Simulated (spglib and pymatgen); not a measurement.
**K₃WF₆: a form to analyse**

This cell was written in a non-standard basis with a shifted origin.

```xyz
10
Lattice="5.0514 0.3799 -3.8870 -3.4825 -5.3482 0.1960 -3.6965 -1.5863 -4.9588" Properties=species:S:1:pos:R:3 pbc="T T T"
F     -3.3613    -6.2266    -6.1888
F     -1.7724    -3.7863    -6.2783
F     -2.5278    -2.8014    -1.9194
F     -4.4213    -5.7093    -1.8128
F     -6.1079    -6.4331    -4.0754
F     -1.6747    -5.5028    -3.9262
K      0.0369    -2.8023    -3.8309
K     -2.0431    -5.1748    -1.5214
K     -4.3370    -3.7854    -4.3668
W     -1.3656    -5.7780    -5.9443
```

Task: What is the symmetry of this crystal? Give space group, standard cell and sites.

Result: Cubic, point group m-3m, Pearson symbol cF40; the primitive cell holds 10 atoms. Sites, in one of the equivalent choices of origin:

Space group Fm-3m (No. 225); a = b = c = 9.0299 Å, α = β = γ = 90.00°

```tsv
atom	site	symmetry	x	y	z
K	8c	-43m	0.2500	0.2500	0.2500
K	4b	m-3m	0.5000	0.5000	0.5000
W	4a	m-3m	0.0000	0.0000	0.0000
F	24e	4m.m	0.0000	0.0000	0.2281
```

Coordinates from mp-555403 of the Materials Project (computed, not measured). Worked out with spglib and pymatgen to 0.01 Å.
